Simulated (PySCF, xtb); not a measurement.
C₄H₅BO₂, SMILES C=CB1OCC1=O.

Coordinates come from a PBE-D3(BJ)/def2-SVP optimisation. The structure was generated by enumeration, and PubChem lists no compound with its InChIKey, so it may never have been made. The values are those of a single conformer.

These are IEF-PCM-PBE0/def2-SVP in PySCF values and carry that method's errors.

The values are the electrostatic part of the solvation free energy, E(continuum) − E(gas) at the gas-phase geometry, in a cavity of scaled van der Waals radii (PySCF's table); cavitation and dispersion terms are not included. In vacuum the orbital gap is 4.67 eV. The dipole moment in vacuum is 1.19 D.

Task: Estimate the values in water (ε = 78.36), diethylether (ε = 4.24), cyclohexanone (ε = 15.62). (Estimate from the structure and the level; the computed values follow.)

Result: 
```tsv
solvent	ε	ΔG(elec) (kcal/mol)	dipole (D)	gap (eV)
water	78.36	-5.2	1.45	4.76
diethylether	4.24	-3.6	1.38	4.74
cyclohexanone	15.62	-4.8	1.43	4.76
```

For comparison, GFN2-xTB/ALPB(water) (xtb, at the GFN2-xTB geometry, all terms of that model) gives -1.9 kcal/mol.
